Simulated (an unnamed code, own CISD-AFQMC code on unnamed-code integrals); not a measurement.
H2Si, SMILES `[SiH2]` (lower singlet) (charge 0, multiplicity 1). This singlet lies 0.89 eV below the relaxed triplet at the level composite: frozen-core CCSD(T) with HF/cc-pV5Z and the correlation energy extrapolated as X^-3 from cc-pVQZ and cc-pV5Z, plus full CI minus CCSD(T) in cc-pVDZ // PBE0-D3(BJ)/def2-TZVP (unnamed code).

Z-matrix (Å, degrees):
```
Si
H 1 1.5256
H 1 1.5256 2 91.20
```
Charge 0, spin multiplicity 1.

Frozen-core correlation energies in cc-pVTZ at a geometry from PBE0-D3(BJ)/def2-TZVP, on an HF energy of -290.03016 Ha (<S^2> = 0.00, restricted and unstable towards unrestricted orbitals). Wave-function levels are from the unnamed code, the walk from an own CISD-AFQMC code on the unnamed code integrals (time step 0.005/Ha, trial state from CCSD amplitudes, largest double 0.10).

```json
[
 {"level": "MP2", "correlation energy (mHa)": "-109.4"},
 {"level": "CCSD", "correlation energy (mHa)": "-136.8"},
 {"level": "CCSD(T)", "correlation energy (mHa)": "-140.5"},
 {"level": "CCSDT(Q)", "correlation energy (mHa)": "-141.4"}
]
```

Q: What correlation energy does phaseless AFQMC give, and where does it lie among these levels?

A: -141.3 ± 0.1 mHa (one standard error). AFQMC minus each level: MP2 -31.9 mHa, CCSD -4.5 mHa, CCSD(T) -0.8 mHa, CCSDT(Q) +0.2 mHa.
